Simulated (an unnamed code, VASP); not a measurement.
# TiTeS (1T-TiSTe monolayer): VASP beside the unnamed code, part 2 of 2

Aim: how closely do two programs agree when they are given the same cell, functional and k mesh? Of the first pair: The structure shown is the start of the unnamed-code relaxation below; VASP solves that cell, so the two are compared at the walk's first step.

VASP 6.6.1 and the unnamed code.

So far: Set-up; the unnamed code: relaxation, PBE; VASP: single point, PBE, start cell, pair 1.

## (3) VASP: single point, PBE, start cell, pair 1 (continued)

Level of this step: PBE, no spin polarisation; plane waves and PAW (Te, Ti_sv, S) (VASP).

Numbers of over 12 decimals in the logs are rounded to 6 here.

OUTCAR, selected parts (step 3):

```text
ion  position               nearest neighbor table
   1  0.667  0.333  0.229-   2 2.84   2 2.84   2 2.84
   2  0.000  0.000  0.293-   3 2.51   3 2.51   3 2.51   1 2.84   1 2.84   1 2.84
   3  0.333  0.667  0.340-   2 2.51   2 2.51   2 2.51

  LATTYP: Found a hexagonal cell.
 ALAT       =     3.5800000000
 C/A-ratio  =     8.5317036313

 Subroutine GETGRP returns: Found  6 space group operations
 (whereof  6 operations were pure point group operations)

The static configuration has the point symmetry C_3v.

 Found     12 irreducible k-points:

   k-points           NKPTS =     12   k-points in BZ     NKDIM =     12   number of bands    NBANDS=     18

   dimension x,y,z NGX =    24 NGY =   24 NGZ =  200
   dimension x,y,z NGXF=    48 NGYF=   48 NGZF=  400

   ENCUT  =  400.0 eV  29.40 Ry    5.42 a.u.   5.84  5.84 49.81*2*pi/ulx,y,z

   NELECT =      24.0000    total number of electrons

 k-points in reciprocal lattice and weights: Automatic mesh
   0.00000000  0.00000000  0.00000000       0.012
   0.11111111  0.00000000  0.00000000       0.074
   0.22222222 -0.00000000  0.00000000       0.074
   0.33333333  0.00000000  0.00000000       0.074
   0.44444444 -0.00000000  0.00000000       0.074
   0.11111111  0.11111111  0.00000000       0.074
   0.22222222  0.11111111  0.00000000       0.148
   0.33333333  0.11111111  0.00000000       0.148
   0.44444444  0.11111111  0.00000000       0.074
   0.22222222  0.22222222  0.00000000       0.074
   0.33333333  0.22222222  0.00000000       0.148
   0.33333333  0.33333333  0.00000000       0.025

 dipolmoment           0.000000      0.000000      0.054286 electrons x Angstroem

 average (electrostatic) potential at core
       1 -97.0313       2 -84.6459       3 -94.1142

 E-fermi :  -2.7669

 k-point     1 :       0.0000    0.0000    0.0000
  band No.  band energies     occupation
    ...
      6     -14.6734      2.00000
      7      -7.2589      2.00000
      8      -4.9943      2.00000
      9      -4.9943      2.00000
     10      -4.7995      2.00000
     11      -2.3605      0.00059
     12      -2.3605      0.00059
     13      -2.0372      0.00000
     14      -1.8177      0.00000
     15      -1.8177      0.00000
    ...

 k-point     2 :       0.1111    0.0000    0.0000
  band No.  band energies     occupation
    ...
      7      -7.1082      2.00000
      8      -5.4833      2.00000
      9      -4.9874      2.00000
     10      -4.4669      2.00000
     11      -3.1482      1.99903
     12      -2.6952      0.38533
     13      -2.2525      0.00007
     14      -1.5631      0.00000
     15      -1.5623      0.00000
     16      -0.2082      0.00000
    ...

 k-point     3 :       0.2222   -0.0000    0.0000
  band No.  band energies     occupation
    ...
      8      -6.0686      2.00000
      9      -5.0023      2.00000
     10      -4.8527      2.00000
     11      -4.2559      2.00000
     12      -3.0961      1.99724
     13      -2.4708      0.00535
     14      -1.5919      0.00000
     15      -1.4139      0.00000
     16      -0.5178      0.00000
     17       0.0628      0.00000
    ...

  Total       -1.6814296     -1.6814296     -3.1611666      0.0000000     -0.0000000     -0.0000000
  in kB       -7.9464615     -7.9464618    -14.9397212      0.0000000     -0.0000000     -0.0000000
  external PRESSURE =     -10.2775481 kB  Pullay stress =       0.0000000 kB

  energy-cutoff  :      400.00
  volume of cell :      339.01
      direct lattice vectors                 reciprocal lattice vectors
     3.580000000  0.000000000  0.000000000     0.279329609  0.161271022  0.000000000
    -1.790000000  3.100371000  0.000000000     0.000000000  0.322542044  0.000000000
     0.000000000  0.000000000 30.543499000     0.000000000  0.000000000  0.032740191

 POSITION                                       TOTAL-FORCE (eV/Angst)
 -----------------------------------------------------------------------------------
      1.79000      1.03346      7.00000         0.000000     -0.000000      0.484942
      0.00000      0.00000      8.94768         0.000000      0.000000      1.015891
     -0.00000      2.06691     10.37175        -0.000000      0.000000     -1.500833
 -----------------------------------------------------------------------------------
    total drift:                               -0.000000     -0.000000      0.000329

  FREE ENERGIE OF THE ION-ELECTRON SYSTEM (eV)
  ---------------------------------------------------
  free  energy   TOTEN  =       -17.9997416815 eV

  energy  without entropy=      -17.9874873257  energy(sigma->0) =      -17.99361450

 vacuum level on the upper side and lower side of the slab         2.780         1.895

 total charge
# of ion       s       p       d       tot
------------------------------------------
    1        1.393   1.958   0.036   3.387
    2        2.164   6.124   1.789  10.076
    3        1.353   2.330   0.000   3.683
--------------------------------------------------
tot          4.910  10.411   1.825  17.147

[... 3 further parts left out ...]
```

## (4) Side by side

Known differences besides the potentials themselves: the unnamed code cuts the interaction across the vacuum, VASP repeats the sheet with a dipole correction (LDIPOL); the data sets hold 34 valence electrons in the unnamed code (on its default PAW (the set named soft_2) files) and 24 in VASP; the cutoff is 420 eV in the unnamed code and 400 eV in VASP. Total energies have different zeros and are not compared.

Forces (eV/Å; atoms numbered as in POSCAR):

```tsv
atom	unnamed code x, y, z	VASP x, y, z
Te1	0.000, 0.000, 0.500	0.000, 0.000, 0.485
Ti2	0.000, 0.000, 1.014	0.000, 0.000, 1.016
S3	0.000, 0.000, -1.514	0.000, 0.000, -1.501
```

The forces differ by 6.8 meV/Å r.m.s., which is 1.1 % of the r.m.s. force of 0.625 eV/Å (both taken over all components). Where the cell holds vacuum, a pressure given here is an average over it and none of the material.

## (5) the unnamed code: relaxation, PBE

This run makes the geometry at which the two programs are then compared.

The structure compared here is the end of the unnamed-code relaxation.

This is the run of step 2 again, met here at its other cell.

## (6) VASP: single point, PBE, relaxed cell, pair 2

The same cell, functional, mesh and smearing now go to VASP, with its own data sets.

The input, INCAR:

```
SYSTEM = TiTeS
PREC = Accurate
ENCUT = 400
EDIFF = 1E-06
NELM = 120
ISMEAR = -1
SIGMA = 0.05
LREAL = .FALSE.
ALGO = Normal
GGA = PE
NBANDS = 18
LASPH = .TRUE.
LORBIT = 11
LWAVE = .FALSE.
LCHARG = .FALSE.
ISIF = 2
LDIPOL = .TRUE.
IDIPOL = 3
DIPOL = 0.5 0.5 0.287
LVHAR = .TRUE.
GGA_COMPAT = .FALSE.
NELMDL = -8
```

The input, POSCAR:

```
TiTeS
1.0
    3.5969989936      0.0000000000      0.0000000000
   -1.7984994968      3.1150925059      0.0000000000
    0.0000000000      0.0000000000     30.5434986602
Te Ti S
1 1 1
Direct
    0.6666666667      0.3333333333      0.2326155358
    0.0000000000      0.0000000000      0.2947110355
    0.3333333333      0.6666666667      0.3343766674
```

The input, KPOINTS:

```
Automatic mesh
0
Gamma
9 9 1
0 0 0
```

PAW data sets: Te, Ti_sv and S (PBE family, release 64).

Run with:

```console
> mpirun -np 1 vasp_std
```

The program printed:

```text
[... set-up lines as in an earlier step ...]
 entering main loop
       N       E                     dE             d eps       ncg     rms          rms(c)
DAV:   1     0.147622688069E+03    0.14762E+03   -0.95675E+03   528   0.811E+02
DAV:   2     0.792425453765E+00   -0.14683E+03   -0.14352E+03   584   0.223E+02
DAV:   3    -0.199637164780E+02   -0.20756E+02   -0.20642E+02   782   0.751E+01
DAV:   4    -0.210175180941E+02   -0.10538E+01   -0.10497E+01   594   0.163E+01
[...]
DAV:  28    -0.181635313094E+02   -0.14237E-05   -0.40005E-08   336   0.989E-04    0.574E-04
DAV:  29    -0.181635328928E+02   -0.15834E-05   -0.37513E-08   340   0.828E-04    0.599E-04
DAV:  30    -0.181635336084E+02   -0.71560E-06   -0.10795E-08   290   0.393E-04
   1 F= -.18163534E+02 E0= -.18158606E+02  d E =-.985557E-02
```

Parts of OUTCAR (step 6):

```text
  Total       -0.0592029     -0.0592029     -0.0336955      0.0000000      0.0000000      0.0000000
  in kB       -0.2771553     -0.2771553     -0.1577437      0.0000000      0.0000000      0.0000000
  external PRESSURE =      -0.2373515 kB  Pullay stress =       0.0000000 kB

 POSITION                                       TOTAL-FORCE (eV/Angst)
 -----------------------------------------------------------------------------------
      1.79850      1.03836      7.10489         0.000000      0.000000     -0.014576
      0.00000      0.00000      9.00151         0.000000      0.000000     -0.005643
     -0.00000      2.07673     10.21303        -0.000000     -0.000000      0.020219
 -----------------------------------------------------------------------------------
    total drift:                                0.000000     -0.000000     -0.000503

  FREE ENERGIE OF THE ION-ELECTRON SYSTEM (eV)
  ---------------------------------------------------
  free  energy   TOTEN  =       -18.1635336084 eV

  energy  without entropy=      -18.1536780387  energy(sigma->0) =      -18.15860582

[... 1 part as in an earlier step ...]

[... 2 further parts left out ...]
[key lines of the parts left out:]
E-fermi :  -2.5925
```

## (7) Differences

What differs besides the data sets and the points named for the pairs above, as far as they apply: the data sets hold 34 valence electrons in the unnamed code (on its default PAW (the set named soft_2) files) and 24 in VASP. Total energies have different zeros and are not compared.

The largest component of a force difference here is 18 meV/Å. Where the cell holds vacuum, a pressure given here is an average over it and none of the material.

## (8) Outcome

| Property | Result |
| --- | --- |
| r.m.s. force difference (single point, PBE, start cell, pair 1) | 1.1 % of the r.m.s. force |
| r.m.s. force difference (single point, PBE, relaxed cell, pair 2) | 7.7 meV/Å |

What this shows: The r.m.s. force difference is 7.7 meV/Å (single point, PBE, relaxed cell, pair 2), within the 12 meV/Å picked in this series as the mark of a large difference. The data sets hold unlike numbers of valence electrons (34 in the unnamed code and 24 in VASP), so part of the differences may come from the potentials. Such differences can come from data sets, numerical settings and the points named under the comparisons, not from the functional's error against experiment.

[Lines on the potential files, build, host, timing and source positions are cut from VASP's logs without a mark.]

[Logs are printed without paths, hosts, clocks, repeated set-up lines and the standing remarks that a program may print on its own settings, such as how far it seeks lower states.]

[Hosts, paths, dates, database ids (printed as entryN), source tags and the programs' standing remarks are cut or masked in the printed files.]

[VASP runs that did not converge can be left out without a line of their own.]
